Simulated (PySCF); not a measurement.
Bonds broken one at a time in the series Si F-Cl. All species are isolated molecules in the gas phase. Strings in code marks are SMILES.

Method: B3LYP-D3(BJ)/def2-TZVP (PySCF). B3LYP has the VWN-RPA correlation part, as in Gaussian. 

| species | dipole moment (D) |
|---|---|
| whole molecule (`F[Si](F)(F)F`) | 0.00 |
| radical fragment (`F[Si](F)F`) | 1.22 |
| radical fragment (`[F]`) | 0.00 |
| whole molecule (`F[Si](F)(F)Cl`) | 0.66 |
| radical fragment (`F[Si](F)Cl`) | … |
| radical fragment (`[Cl]`) | 0.00 |
| whole molecule (`Cl[Si](Cl)(Cl)Cl`) | 0.00 |

**Question.** Some entries are withheld; supply them.

**Answer.** 
- radical fragment (`F[Si](F)Cl`), dipole moment (D): 1.07
